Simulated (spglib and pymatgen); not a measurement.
## Pr₃RhBr₃: a form to analyse

Space group I4₁32 (No. 214); a = b = c = 12.073 Å, α = β = γ = 90.00°

```
atom  site  symmetry       x       y       z
----  ----  --------  ------  ------  ------
Pr     24g       ..2  0.1103  0.3603  0.1250
Rh      8a       .32  0.1250  0.1250  0.1250
Br     24h       ..2  0.1178  0.1322  0.6250
```

### Question
Which lines does a powder of this crystal give with Ag Kα radiation (λ = 0.560885 Å)?

### Answer
Simulated powder pattern, Ag Kα, λ = 0.560885 Å (kinematic, ideal powder, no thermal factors, no anomalous dispersion; the 30 strongest lines at most, above 1 %, up to 2θ = 30°):

```csv
2θ (°),I/Imax (%),hkl
3.76,37,(110)
8.42,5.4,(310)
9.97,13,(321)
10.66,100,(400)
11.31,5.3,(411)+(330)
12.51,10,(332)
13.60,9.3,(510)+(431)
14.62,1.2,(521)
15.10,76,(440)
15.57,3.1,(530)+(433)
17.32,5.9,(541)
18.13,1.6,(631)
18.52,27,(444)
18.91,5.0,(543)+(550)
19.66,10,(721)+(633)
21.08,9.2,(732)+(651)
21.42,12,(800)
21.75,2.6,(554)+(811)
23.68,1.8,(752)
23.98,33,(840)
24.28,1.7,(910)+(833)
24.88,4.7,(761)+(921)
25.46,3.1,(930)+(851)
26.03,3.4,(763)+(932)
26.31,24,(844)
26.59,3.2,(941)+(853)
27.14,2.6,(772)+(10 1 1)
27.67,3.0,(943)+(950)
28.20,3.5,(952)+(765)
29.73,1.8,(954)+(873)
```

The structure is the DFT-relaxed one (GGA, GGA+U or r2SCAN) of Materials Project entry mp-1209787. (spglib and pymatgen; tolerance 0.01 Å.)
